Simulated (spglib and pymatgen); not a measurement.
**Mg(CoGe)$_{6}$ structure problem**

A powder of Mg(CoGe)₆ is hexagonal.

Simulated powder pattern, Fe Kα, λ = 1.93735 Å (kinematic, ideal powder, no thermal factors, no anomalous dispersion; the 18 strongest lines at most, above 1 %, up to 2θ = 90°):

```csv
2θ (°),I/Imax (%)
14.63,5.4
25.75,17
29.50,5.7
29.74,6.5
39.56,5.3
44.91,4.1
45.41,48
52.49,16
52.94,39
55.09,65
61.23,20
61.77,100
65.78,8.2
67.55,28
71.89,6.4
83.92,9.1
85.18,2.7
89.26,7.7
```

Task: Assign Miller indices and find the cell.

Result: Centring P, a = b = 5.019 Å, c = 7.608 Å, α = β = 90.00°, γ = 120.00°. Lines: 14.63° (0001), 25.75° (1 0 -1 0), 29.50° (0002), 29.74° (1 0 -1 1), 39.56° (1 0 -1 2), 44.91° (0003), 45.41° (1 1 -2 0), 52.49° (1 0 -1 3), 52.94° (2 0 -2 0), 55.09° (1 1 -2 2), 61.23° (0004), 61.77° (2 0 -2 2), 65.78° (1 1 -2 3), 67.55° (1 0 -1 4), 71.89° (2 0 -2 3), 83.92° (3 0 -3 0), 85.18° (2 0 -2 4), 89.26° (2 1 -3 3). The structure behind the pattern has space group P6/mmm (No. 191); the lines alone need not fix it.

The structure is the DFT-relaxed one (GGA, GGA+U or r2SCAN) of Materials Project entry mp-12398. By spglib and pymatgen, symprec 0.01 Å.
